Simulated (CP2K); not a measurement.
Consider 2-fluorocarbonylimidazole at its PBE geometry (Å).

```xyz
11

O     2.8499   -1.0100    0.1898
C     2.0291   -0.1490    0.0772
F     2.4217    1.2028   -0.0331
C     0.5795   -0.2369    0.0305
N    -0.1339   -1.3628    0.1057
C    -1.4374   -0.9648    0.0376
C    -1.5276    0.4183   -0.0821
N    -0.2374    0.8677   -0.0828
H    -2.2508   -1.6819    0.0813
H    -2.3754    1.0881   -0.1635
H     0.0822    1.8284   -0.1605
```

Method: CP2K XAS_TDP, all-electron GAPW, PBEh(45%), aug-cc-pVDZ, TDA, GW2X-corrected core level, no relativity.

Question: Where do the C K-edge lines lie, and how strong are they?

Leading lines: C2 290.39 eV, C4 288.06 eV, C6 288.32 eV and C7 287.81 eV. The leading line of an atom is its first one with 35 % of the strongest within 2.5 eV of its lowest line over the strength cut. Core ionisation energies at this level: C4 294.02, C6 293.00, C2 297.83 and C7 293.51 eV.

The first six lines of each atom with a strength over 0.0015:

```
                     atom  energy (eV)  states  strength, one atom  above the computed threshold
C2 (bonded to C, F and O)       290.39       1              0.0644                              
                                294.80       1              0.0502                              
                                296.10       1              0.0155                              
                                296.30       1              0.0097                              
                                296.96       1              0.0036                              
                                297.31       1              0.0029                              
 C4 (bonded to C and 2 N)       288.06       1              0.0281                              
                                291.53       1              0.0317                              
                                291.88       1              0.0058                              
                                292.43       1              0.0050                              
                                292.95       1              0.0069                              
                                293.44       1              0.0097                              
C6 (bonded to C, N and H)       288.32       1              0.0510                              
                                288.88       1              0.0048                              
                                290.93       1              0.0077                              
                                291.52       1              0.0037                              
                                292.37       1              0.0037                              
                                292.38       1              0.0020                              
C7 (bonded to C, N and H)       287.81       1              0.0476                              
                                290.59       1              0.0077                              
                                290.88       1              0.0125                              
                                291.89       1              0.0034                              
                                292.41       1              0.0025                              
                                292.66       1              0.0038
```

Lines are vertical, at one geometry, with no vibrational structure. GW2X ionisation energies and lines can be off by 1 to 2 eV either way, and a good line position may hide errors that cancel. These values hold no scalar relativity, about 0.1 eV for C 1s. Rydberg lines, and the discretised continuum above threshold, depend on the basis and the box.

Measured cost: 50 s on 2 threads of Arm Neoverse V1, shared host (CP2K, core-level spectrum, PBEh(45%), all-electron, C4H3FN2O, 11 atoms, basis aug-cc-pVDZ).

[Banner, clock and machine lines of the logs are left out without a mark of their own.]

[Logs are printed without paths, hosts, clocks, repeated set-up lines and the standing remarks that a program may print on its own settings, such as how far it seeks lower states.]

[Hosts, paths, dates, database ids (printed as entryN), source tags and the programs' standing remarks are cut or masked in the printed files.]
